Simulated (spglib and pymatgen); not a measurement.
Space group I4/mcm (No. 140); a = b = 8.153 Å, c = 13.029 Å, α = β = γ = 90.00°

```tsv
atom	site	symmetry	x	y	z
Tb	4c	4/m..	0.0000	0.0000	0.0000
Tb	16l	..m	0.3430	0.1570	0.1421
Sb	4a	422	0.0000	0.0000	0.2500
Au	8h	m.2m	0.1363	0.3637	0.0000
```

Q: Which lines does a powder of this crystal give with neutron radiation (λ = 1.5401 Å)?

A: Simulated powder pattern, neutron, λ = 1.5401 Å (kinematic, ideal powder, no thermal factors, coherent scattering alone; the 30 strongest lines at most, above 1 %, up to 2θ = 90°):

| 2θ (°) | d (Å) | I/Imax (%) | hkl |
|---|---|---|---|
| 13.58 | 6.514 | 7.6 | (002) |
| 30.99 | 2.882 | 8.4 | (220) |
| 31.51 | 2.836 | 11 | (114) |
| 32.01 | 2.792 | 100 | (213) |
| 34.76 | 2.578 | 60 | (310) |
| 35.23 | 2.545 | 19 | (204) |
| 41.54 | 2.171 | 9.4 | (006) |
| 42.60 | 2.120 | 17 | (215) |
| 44.40 | 2.038 | 6.8 | (400) |
| 45.16 | 2.006 | 8.5 | (323) |
| 47.25 | 1.922 | 8.6 | (330) |
| 49.97 | 1.823 | 12 | (420) |
| 50.67 | 1.800 | 16 | (413) |
| 55.25 | 1.661 | 15 | (316) |
| 55.46 | 1.655 | 15 | (334) |
| 56.44 | 1.629 | 10 | (008) |
| 62.42 | 1.486 | 10 | (406) |
| 64.59 | 1.441 | 13 | (440) |
| 64.70 | 1.439 | 10 | (336) |
| 64.89 | 1.435 | 12 | (514) |
| 65.19 | 1.430 | 42 | (523) |
| 68.01 | 1.377 | 28 | (318) |
| 69.04 | 1.359 | 15 | (600) |
| 72.07 | 1.309 | 11 | (525) |
| 73.92 | 1.281 | 8.5 | (613) |
| 78.14 | 1.222 | 12 | (543) |
| 78.70 | 1.215 | 9.6 | (428) |
| 79.77 | 1.201 | 6.9 | (446) |
| 79.95 | 1.199 | 11 | (624) |
| 86.25 | 1.127 | 22 | (2 1 11) |

Coordinates from mp-1179018 of the Materials Project (computed, not measured). By spglib and pymatgen, symprec 0.01 Å.
